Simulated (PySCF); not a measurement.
BCl2H3O2Si, SMILES OB(O)[SiH](Cl)Cl.

Coordinates come from a B3LYP-D3(BJ)/def2-SVP optimisation. This is a generated structure with no PubChem entry under its InChIKey; it may be hypothetical. Other conformers were not sampled.

Two levels are set side by side: TDA-PBE/def2-SVPD (PySCF) and TDA-B3LYP/def2-SVPD (PySCF). Vertical, same geometry. The lowest singlet is HOMO→LUMO 95 % with PBE and HOMO→LUMO 98 % with the other functional; states are paired by order. Differences are taken from unrounded values.

```json
[
 {"quantity": "lowest singlet excitation (eV)", "TDA-PBE": "5.46"},
 {"quantity": "lowest triplet excitation (TDA) (eV)", "TDA-PBE": "4.75"}
]
```

Problem. These are the TDA-PBE values. What does TDA-B3LYP give? (Estimate from the structure and the level; the computed values follow.)

Solution. 
```csv
quantity,TDA-B3LYP,TDA-PBE minus TDA-B3LYP
lowest singlet excitation (eV),5.95,-0.49
lowest triplet excitation (TDA) (eV),5.16,-0.41
```

Functionals without exact exchange tend to place singlet excitations lower, as here. Differences between two approximate levels are no errors against the true value.

Rough cost on one machine, each run with all the roots and properties that it gave: TDA-B3LYP against TDA-PBE about 3 times.
